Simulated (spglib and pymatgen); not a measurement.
Space group P6₃/m (No. 176); a = 7.600 Å, b = 7.600 Å, c = 3.503 Å, α = 90.00°, β = 90.00°, γ = 120.00°

```tsv
atom	site	symmetry	x	y	z
Hf	2d	-6..	0.6667	0.3333	0.2500
B	2b	-3..	0.0000	0.0000	0.0000
B	6h	m..	0.0507	0.6020	0.2500
Ir	6h	m..	0.0770	0.3335	0.2500
```

### Question
Generate every atomic position in the conventional cell.

### Answer
16 atoms, in fractional coordinates:

```json
[
 {"atom": "Hf", "x": "0.3333", "y": "0.6667", "z": "0.7500"},
 {"atom": "Hf", "x": "0.6667", "y": "0.3333", "z": "0.2500"},
 {"atom": "B", "x": "0.0000", "y": "0.0000", "z": "0.0000"},
 {"atom": "B", "x": "0.0000", "y": "0.0000", "z": "0.5000"},
 {"atom": "B", "x": "0.0507", "y": "0.6020", "z": "0.2500"},
 {"atom": "B", "x": "0.3980", "y": "0.4487", "z": "0.2500"},
 {"atom": "B", "x": "0.4487", "y": "0.0507", "z": "0.7500"},
 {"atom": "B", "x": "0.5513", "y": "0.9493", "z": "0.2500"},
 {"atom": "B", "x": "0.6020", "y": "0.5513", "z": "0.7500"},
 {"atom": "B", "x": "0.9493", "y": "0.3980", "z": "0.7500"},
 {"atom": "Ir", "x": "0.0770", "y": "0.3335", "z": "0.2500"},
 {"atom": "Ir", "x": "0.2565", "y": "0.9230", "z": "0.2500"},
 {"atom": "Ir", "x": "0.3335", "y": "0.2565", "z": "0.7500"},
 {"atom": "Ir", "x": "0.6665", "y": "0.7435", "z": "0.2500"},
 {"atom": "Ir", "x": "0.7435", "y": "0.0770", "z": "0.7500"},
 {"atom": "Ir", "x": "0.9230", "y": "0.6665", "z": "0.7500"}
]
```

Coordinates from mp-13861 of the Materials Project (computed, not measured). Analysis: spglib and pymatgen, 0.01 Å.
